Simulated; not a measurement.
# Worked example: self-consistent single point of SiS₂ (R3m, 3 atoms in the cell) in the unnamed code

Method of the run: PBE (plane waves, PAW; the unnamed code).

This input was run:

Input for the unnamed code:
```yaml
# SiS2
crystal:
  lattice:
    - [1.428133, 0.824534, 5.529521]
    - [-1.428133, 0.824534, 5.529521]
    - [0.000000, -1.649066, 5.529521]
  atoms:
    - { symbol: Si, position_ang: [0.000000, 0.000000, 0.000000] }
    - { symbol: S, position_ang: [-0.000000, 0.000002, 12.479576] }
    - { symbol: S, position_ang: [0.000000, 0.000001, 9.637955] }
basis:
  ecutwfc: 30.9 Ry
kpoints:
  mp_grid: { grid: [9, 9, 9] }
hamiltonian:
  xc: pbe
  pseudopotentials: { kind: paw }
scf:
  occupations: { method: cold, width: 0.0037 Ry }
output:
  forces: true
  eigenvalues: true
  stress: true
```

Output, abridged:

```
WARN dft: RAYON_NUM_THREADS=1 ignored (pool sized by the plan → 1); use --threads N
basis.fft_grid_basis auto: the FFT boxes are laid along the combinations [[1, 0, -1], [0, 1, -1], [0, 0, 1]] of the cell's own vectors, 2.856, 2.856 and 5.770 …
Pseudopotentials: kind: paw
Pseudopotential: Si, paw, valence charge 4
Pseudopotential: S, paw, valence charge 6
Crystal: 3 atoms, lattice volume = 39.068 Å³
Basis set: ecut = 420.4159175005146 eV, 775 PW (Γ), FFT grids on a1−a3, a2−a3, a3, exchange–correlation on 40×40×80 points (8 copies of the dense FFT grid, shifted against one another)
Bands: 12, of which v1, the nominal top of the filled ones, is band 8 counted from 1 (7 counted from 0)
Symmetry: 6 space group operations
Space group: R3m (ITA 160), of the structure as read, at distance tolerance 3.4e-5 Å
k-points: 85 of 729 (time reversal used)
Initial density: superposition of atomic densities (neutral atoms: chi_scale 0, normalization atom), corrected by the library's trained network
Initial wavefunctions: pseudopotential atomic-orbital guess
Eigensolver: davidson
Functional: x = pbe(κ = 0.804, μ = 0.2195149727645171), c = pbe(β = 0.06672455060314922)
SCF iter   1: F=—  HF=-2438.363220 eV  |F-HF|=—  |Δ(HF+E_count)|=         —  Δρ=8.57e-3  dr2=9.47e-2  ethr=1.77e-3  ⟨swp⟩=6.6  Hψ=7540  notcnv=0
all-band conjugate gradients solve this SCF's bands
preconditioner: auto → none
SCF iter   2: F=—  HF=-2438.346436 eV  |F-HF|=—  |Δ(HF+E_count)|=   1.68e-2  S|Δr|=    0.00e0  Δρ=4.80e-3  dr2=2.00e-2  ethr=5.92e-4  ⟨swp⟩=3.0  Hψ=2279  notcnv=0  defer=13
SCF iter   3: F=—  HF=-2438.342247 eV  |F-HF|=—  |Δ(HF+E_count)|=   4.19e-3  S|Δr|=    0.00e0  Δρ=2.21e-3  dr2=8.92e-4  ethr=1.25e-4  ⟨swp⟩=2.0  Hψ=1708  notcnv=0  defer=13
SCF iter   4: F=—  HF=-2438.342844 eV  |F-HF|=—  |Δ(HF+E_count)|=   5.98e-4  S|Δr|=    0.00e0  Δρ=2.91e-4  dr2=2.75e-5  ethr=5.57e-6  ⟨swp⟩=2.2  Hψ=1690  notcnv=0  defer=13
SCF iter   5: F=—  HF=-2438.342827 eV  |F-HF|=—  |Δ(HF+E_count)|=   1.74e-5  S|Δr|=    0.00e0  Δρ=3.28e-5  dr2=9.89e-7  ethr=1.72e-7  ⟨swp⟩=2.0  Hψ=1382  notcnv=0  defer=13
SCF iter   6: F=-2438.342827 eV  HF=-2438.342827 eV  |F-HF|=1.65e-10  |Δ(HF+E_count)|=   1.15e-7  S|Δr|=    0.00e0  Δρ=5.77e-6  dr2=8.66e-9  ethr=6.25e-10  ⟨swp⟩=7.0  Hψ=5615  notcnv=0
SCF 1 converged in 6 iterations: F = -2438.342827 eV  dr2 = 8.66e-9
SCF converged after 6 iterations
Stability not checked (fill_not_monotonic)
Free energy (F): -2438.342827 eV
Harris-Foulkes:  -2438.342827 eV  (|F-HF|=1.65e-10)
Internal energy: -2438.342393 eV  (E = F + TS)
E sigma→0 (E₀):  -2438.342682 eV
Entropy (-TS):   -0.000434 eV (-0.145 meV/atom)
Fermi energy:    12.325038 eV
Step filling:    the computed levels leave a gap of 0.0258 eV = 0.5 smearing widths
--- Per-component energies (eV) ---
  E_band       = 74.495970
  E_kinetic    = 277.700534
  E_local      = -158.797666  (includes V_loc(G=0)·N_el)
  E_nonlocal   = 83.313099
  E_hartree    = 59.144179
  E_xc         = -257.895146
  E_vxc        = -233.104169  (∫ρ·V_xc dr)
  E_paw        = -1713.940452  (= ΣΔE_a)
  E_vpaw       = -12.903834  (= ΣTr[D̂ρ^β])
  E_aug_tail   = 0.000009  (compensation charges beyond the density's cutoff)
  E_ewald      = -727.866950
  E_smearing   = -0.000434  (= −TS)
  E_closure    = -0.000000  (closes the sum)
  Σ components = -2438.342827   (vs F -2438.342827, Δ=0.00e0)
--- Forces (eV/Å), atoms counted from 1 ---
  atom   1  Si     0.00000000     0.00000000     0.01085528
  atom   2  S     -0.00000000     0.00000011     1.85491934
  atom   3  S      0.00000000    -0.00000011    -1.86581217
  max |Σ_I F_I| component: 3.75e-5 eV/Å
--- Stress (GPa, compression-positive) ---
       55.400139       0.000000       0.000000
        0.000000      55.400139      -0.000001
        0.000000      -0.000001      33.477408
  P = ⅓ Tr σ = 48.0926 GPa (480.926 kbar)
  The stress holds the Pulay correction. Without it, at fixed plane waves, as pw.x and ABINIT print it: P = 48.0694 GPa
--- Band table (eV; the first three rows and the last of 85) ---
  k-point 0: bands = ["-6.9571", "-3.7573", "1.8763", "9.9807", "11.5750", "11.5750", "13.0240", "13.0240", "15.4317", "17.4981", "17.4981", "17.6585"]
  k-point 1: bands = ["-6.6932", "-3.5249", "2.1503", "9.7544", "10.0210", "11.0474", "11.7203", "12.5967", "15.6062", "16.7840", "18.3081", "18.7322"]
  k-point 2: bands = ["-5.9173", "-2.8451", "2.9463", "6.6405", "8.7567", "10.0810", "10.5790", "11.7388", "15.0571", "15.9765", "17.6179", "18.2777"]
  k-point 84: bands = ["-6.4601", "-4.2084", "4.5919", "6.3532", "9.6886", "10.9391", "11.8354", "12.8100", "16.5289", "17.7852", "18.1991", "19.4011"]
```

The run converged in 6 iterations.

The starting cell was generated: these elements placed on a structure prototype, without a prior relaxation; it need not be a known phase or ordering of this composition. Its lattice was rescaled by a random factor within 2.5 % of one. With a pressure of about 48 GPa the cell is away from its equilibrium volume at this level. Forces in this geometry exceed 1 eV/Å. The unnamed code's pressure includes its estimate of the finite-basis (Pulay) stress. The run gives no clean gap (levels at the Fermi energy touch, overlap or are partly filled at this smearing), which alone does not show that the compound is a metal.
